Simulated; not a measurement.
Related cells compared by their volume per atom.

Cell A: ScSi (Cmcm), 4 atoms in the cell; this is a cell whose start was taken from, or built on, an entry of a structure database, and that this text hasn't matched to a measured one, k-point mesh 10×10×10 on the run's own vectors.
```yaml
crystal:
  lattice:
    - [0.00000, 0.00000, 3.66686]
    - [-3.99540, 0.00000, 0.00000]
    - [1.99770, -4.95634, 0.00000]
  atoms:
    - { symbol: Sc, position: [0.25000, 0.13911, 0.27823] }
    - { symbol: Sc, position: [0.75000, 0.86089, 0.72177] }
    - { symbol: Si, position: [0.25000, 0.41877, 0.83753] }
    - { symbol: Si, position: [0.75000, 0.58123, 0.16247] }
```

Cell B: YSi (Cmcm), 4 atoms in the cell; this is a cell whose start was taken from, or built on, an entry of a structure database, and that this text hasn't matched to a measured one, k-point mesh 10×8×8 on the run's own vectors.
```
CELL_PARAMETERS angstrom
      0.00000     0.00000     3.83889
     -4.28066     0.00000     0.00000
      2.14033    -5.28177     0.00000
ATOMIC_POSITIONS crystal
  Y  0.75000 0.14057 0.28114
  Y  0.25000 0.85943 0.71886
  Si 0.75000 0.42388 0.84776
  Si 0.25000 0.57612 0.15224
```

Plane-wave PAW calculations with the program, its PAW set soft_1. Each column's cells are at rest at that level. Cells are local rest points, mostly with their start's symmetry. The meshes named are those of the closing points.

Values (Å³):

```json
[
 {"cell": "A", "PBE": "18.15", "r2SCAN (own geometry)": "18.10"},
 {"cell": "B", "PBE": "21.70", "r2SCAN (own geometry)": "21.73"}
]
```

With PBE the value of B exceeds that of A by 3.55 Å³. With r2SCAN (own geometry) the value of B exceeds that of A by 3.63 Å³.
